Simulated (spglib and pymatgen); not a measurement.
This cell was written in a non-standard basis with a shifted origin.

```xyz
28
Lattice="-16.2841 2.4191 -6.8349 8.2727 -1.5644 -6.9630 -1.3144 -5.6572 16.8526" Properties=species:S:1:pos:R:3 pbc="T T T"
Cs    -7.1929    -4.4839     2.6690
Cs   -11.4036    -2.2650     3.3557
Cs     0.6359    -1.8575    -3.7192
Cs    -0.8718    -2.4441     0.8094
Cs    -2.1589    -0.9839    -8.3465
Cs   -10.9795     1.1114    -9.5413
Cs     0.2935    -4.6692     8.3941
Cs     4.3554    -4.0148     2.1178
Cs     1.1838    -2.3884     4.4385
Cs    -4.5684    -0.1485    -4.9427
Cs    -8.9239     1.1671    -5.9121
Cs    -5.2273    -1.1285    -0.1601
Fe    -6.9705    -3.7276     6.6806
Fe    -8.1453    -2.7793    -1.8298
Fe    -4.1396    -3.2067     5.0692
Fe     5.3079    -5.7193     6.6166
Se   -12.8072    -1.7864    -0.1920
Se    -9.0906    -3.9615     5.6341
Se    -5.3179    -5.2871     5.7032
Se    -2.1280    -0.4362    -1.9852
Se    -7.6677    -0.8408    -3.1176
Se   -14.5870    -2.7287     5.1069
Se    -7.1590    -3.9184     9.0413
Se    -2.2308    -4.7610    11.2965
Se    -3.9511    -3.0159     2.7085
Se     2.4805    -3.2116    -0.9164
Se    -2.0195    -2.9727     6.1157
Se    -8.8793    -2.1732     0.4533
```

Task: Reduce this cell to its standard setting and name the space group.

Result: Orthorhombic, point group mmm, Pearson symbol oS56; the primitive cell holds 28 atoms. Sites, in one of the equivalent choices of origin:

Space group Cmce (No. 64); a = 20.5073 Å, b = 7.5447 Å, c = 14.0845 Å, α = β = γ = 90.00°

```tsv
atom	site	symmetry	x	y	z
Cs	8f	m..	0.0000	0.3641	0.1803
Cs	16g	1	0.3245	0.1467	0.1255
Fe	8d	2..	0.0804	0.0000	0.0000
Se	8f	m..	0.0000	0.2890	0.4340
Se	16g	1	0.1460	0.1372	0.1180
```

The structure is the DFT-relaxed one (GGA, GGA+U or r2SCAN) of Materials Project entry mp-1194302. Worked out with spglib and pymatgen to 0.01 Å.
